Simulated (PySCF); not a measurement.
Gas-phase reaction: GeS + 3 H₂S = GeH₂ + 2 H₂S₂

Energies from PySCF, thermal terms from the rigid-rotor harmonic-oscillator model, ideal gas at 1 bar. † marks an energy on the PBE0/def2-TZVP geometry and frequencies; other levels use their own. 6-31G* has spherical d functions here. All species are closed-shell singlets. B3LYP is the form with VWN-RPA correlation. Ge: all electrons, no relativistic terms. No R ln 2 is added for the mirror-image form of H₂S₂. GeH₂: computed as isolated molecules; such fragments, hydroxides, amides, oligomers or adducts are transient or little studied in the gas. The harmonic model lacks anharmonicity and excited electronic states, which grow with temperature; levels with a mode under 35 cm⁻¹ are left out. Internal rotation in H₂S₂ is treated as a harmonic vibration of one conformer, which makes the entropy rough.

ΔH° and ΔS° at 298 K: B3LYP/6-31G* 243 kJ, -128 J/K; HF/6-31G* 244 kJ, -130 J/K; PBE0/def2-SVP† 243 kJ, -130 J/K; LDA/def2-TZVP† 196 kJ, -130 J/K.

Question: With the heat capacities included, give log10 K (1 bar) at 500, 800, 1200, 1800, 2000 K from B3LYP/6-31G*, HF/6-31G*, PBE0/def2-SVP†, LDA/def2-TZVP†.

Answer: 
```json
[
 {"T (K)": "500", "B3LYP/6-31G*": "-32.1", "HF/6-31G*": "-32.3", "PBE0/def2-SVP†": "-32.2", "LDA/def2-TZVP†": "-27.2"},
 {"T (K)": "800", "B3LYP/6-31G*": "-22.5", "HF/6-31G*": "-22.7", "PBE0/def2-SVP†": "-22.6", "LDA/def2-TZVP†": "-19.5"},
 {"T (K)": "1200", "B3LYP/6-31G*": "-17.0", "HF/6-31G*": "-17.2", "PBE0/def2-SVP†": "-17.1", "LDA/def2-TZVP†": "-15.1"},
 {"T (K)": "1800", "B3LYP/6-31G*": "-13.3", "HF/6-31G*": "-13.5", "PBE0/def2-SVP†": "-13.4", "LDA/def2-TZVP†": "-12.0"},
 {"T (K)": "2000", "B3LYP/6-31G*": "-12.5", "HF/6-31G*": "-12.7", "PBE0/def2-SVP†": "-12.6", "LDA/def2-TZVP†": "-11.4"}
]
```
